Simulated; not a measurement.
The program is run on a (100) slab of Nb3Sn (cut from a parent of space group no. 223; 8 atoms in the cell), and the run fails. The aim is a self-consistent single point with DFT, PBEsol, plane waves, default PAW files made with PBE.

Cell that was meant: a = 5.3246 Å, b = 5.3246 Å, c = 13.9934 Å, α = 90.00°, β = 90.00°, γ = 90.00°.

Part of the input:

Input for the program:
```yaml
  xc: pbesol
  pseudopotentials:
    kind: paw
magnetization:
  spin_orbit: true
scf:
  occupations:
    method: fermi_dirac
```

Output (repeated stretches shortened):

```
Error: inconsistent input (magnetization.spin_orbit, magnetization.noncollinear): true requires noncollinear: true — spin–orbit coupling acts on 2-spinor wavefunctions; set both flags
```

**Question.** Read the log: what does the program object to, and what is the fix?

**Answer.** The fault is spin-orbit coupling without the non-collinear switch. Spin-orbit coupling mixes the two spin components, so the orbitals must be spinors. To fix it, switch non-collinear spin on with it, or drop the coupling. The program stopped before any SCF iteration.

The sound input it was made from differs as follows (other fixes are possible):
```diff
-magnetization:
-  spin_orbit: true
```

With that input, the run converged in 9 iterations: free energy E − TS (on the zero of these files) -38865.7562 eV; Fermi level (on the code's own zero) 4.13 eV; pressure averaged over the cell with its vacuum -4.52 GPa; largest force (vector length) 1.368 eV/Å (DFT, PBEsol, plane waves, default PAW files made with PBE).

On the sound input: the starting cell comes from a database of computed structures (which also holds hypothetical and non-ambient phases and stackings), without a prior relaxation at this level. The slab is cut from that crystal, and its faces are unrelaxed. Its atoms were displaced at random. Spin polarisation is off. The two faces of this cut differ, and no dipole correction was used. Forces in this geometry exceed 1 eV/Å.
